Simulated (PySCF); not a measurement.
Gas-phase reaction: 2 Si2H6 + 3 C2H6 + 2 C3H3 (propargyl) ⇌ 4 (CH3)3Si

Method: PySCF energies plus ideal-gas RRHO corrections (1 bar). † marks an energy on the PBE0/def2-TZVP geometry and frequencies. MP2 freezes the core. Open shells (unrestricted): C3H3 (propargyl) (multiplicity 2), (CH3)3Si (multiplicity 2); the rest are closed-shell singlets. (CH3)3Si: computed as isolated molecules; such fragments, hydroxides, amides, oligomers or adducts are transient or little studied in the gas. MP2 isn't extrapolated to the basis-set limit. Warning, spin contamination: C3H3 (propargyl) (MP2/def2-TZVPP†).

MP2/def2-TZVPP† gives ΔH°(298 K) = -611 kJ.

Question: What do ωB97M-V/def2-TZVP†, LDA/def2-TZVP†, r2SCAN/def2-TZVP† give?

Answer: ωB97M-V/def2-TZVP†: -493 kJ; LDA/def2-TZVP†: -604 kJ; r2SCAN/def2-TZVP†: -527 kJ. For scale, ΔH°(298 K) is -611 kJ at this level, -493 kJ at ωB97M-V/def2-TZVP†, and runs from -611 to -347 kJ over the 18 levels computed.
